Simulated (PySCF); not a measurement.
Gas-phase reaction: 2 InH3 + 3 InCl + 3 F2 ⇌ 2 InF3 + 3 InH2Cl

Energies from PySCF (xtb for GFN2), thermal terms from the rigid-rotor harmonic-oscillator model, ideal gas at 1 bar. † marks an energy on the PBE0/def2-TZVP geometry and frequencies; other levels use their own. CCSD(T) freezes the core. All species are closed-shell singlets. B3LYP is the form with VWN-RPA correlation. In: scalar-relativistic def2 core potential, no spin-orbit coupling. InH3, InH2Cl: computed as isolated molecules; such fragments, hydroxides, amides, oligomers or adducts are transient or little studied in the gas. CCSD(T) isn't extrapolated to the basis-set limit; its ΔH°(298 K) is -1613.8 kJ in def2-SVP and -1640.1 kJ in def2-TZVPP. The harmonic model lacks anharmonicity and excited electronic states, which grow with temperature; levels with a mode under 35 cm⁻¹ are left out.

| level | ΔE electronic, kJ | ΔH°(298 K), kJ | ΔS°(298 K), J/K | ΔG°(2500 K), kJ |
|---|---|---|---|---|
| B3LYP/def2-TZVP† | -1566 | -1558 | -360 | -729 |
| CCSD(T)/def2-SVP† | -1622 | -1614 | -360 | -785 |
| GFN2-xTB | -1233 | -1228 | -316 | -521 |
| HF/def2-TZVP† | -1779 | -1770 | -360 | -942 |
| M06-2X/def2-TZVP† | -1739 | -1731 | -360 | -902 |
| PBE/def2-SVP | -1472 | -1463 | -356 | -645 |
| PBE/def2-TZVP† | -1543 | -1535 | -360 | -706 |
| PBE0/def2-QZVP† | -1652 | -1643 | -360 | -814 |
| PBE0/def2-TZVP | -1626 | -1617 | -360 | -789 |
| r2SCAN/def2-TZVP† | -1672 | -1664 | -360 | -835 |
| ωB97M-V/def2-TZVP† | -1669 | -1660 | -360 | -831 |
ΔH° is lowest at HF/def2-TZVP† and highest at GFN2-xTB. No reference value is set beside these.
